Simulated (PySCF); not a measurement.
Gas-phase reaction: 3 H2 + 4 SiHF → 2 SiH2F2 + Si2H6

Method: PySCF energies plus ideal-gas RRHO corrections (1 bar). † marks an energy on the PBE0/def2-TZVP geometry and frequencies; other levels use their own. MP2 freezes the core. All species are closed-shell singlets. B3LYP is the form with VWN-RPA correlation. SiHF: computed as isolated molecules; such fragments, hydroxides, amides, oligomers or adducts are transient or little studied in the gas. MP2 isn't extrapolated to the basis-set limit; its ΔH°(298 K) is -892.1 kJ in def2-SVP and -902.6 kJ in def2-TZVPP. The harmonic model lacks anharmonicity and excited electronic states, which grow with temperature; levels with a mode under 35 cm⁻¹ are left out. Internal rotation in Si2H6 is treated as a harmonic vibration of one conformer, which makes the entropy rough.

```json
[
 {"level": "B3LYP/def2-TZVP†", "ΔE electronic, kJ": "-868", "ΔH°(298 K), kJ": "-814", "ΔS°(298 K), J/K": "-549", "ΔG°(1400 K), kJ": "-38"},
 {"level": "MP2/def2-TZVPP†", "ΔE electronic, kJ": "-956", "ΔH°(298 K), kJ": "-903", "ΔS°(298 K), J/K": "-549", "ΔG°(1400 K), kJ": "-126"},
 {"level": "PBE/def2-SVP", "ΔE electronic, kJ": "-906", "ΔH°(298 K), kJ": "-854", "ΔS°(298 K), J/K": "-548", "ΔG°(1400 K), kJ": "-80"},
 {"level": "PBE0/def2-QZVP†", "ΔE electronic, kJ": "-949", "ΔH°(298 K), kJ": "-896", "ΔS°(298 K), J/K": "-549", "ΔG°(1400 K), kJ": "-119"},
 {"level": "PBE0/def2-TZVP", "ΔE electronic, kJ": "-952", "ΔH°(298 K), kJ": "-898", "ΔS°(298 K), J/K": "-549", "ΔG°(1400 K), kJ": "-122"}
]
```
ΔH° is lowest at MP2/def2-TZVPP† and highest at B3LYP/def2-TZVP†. No reference value is set beside these.
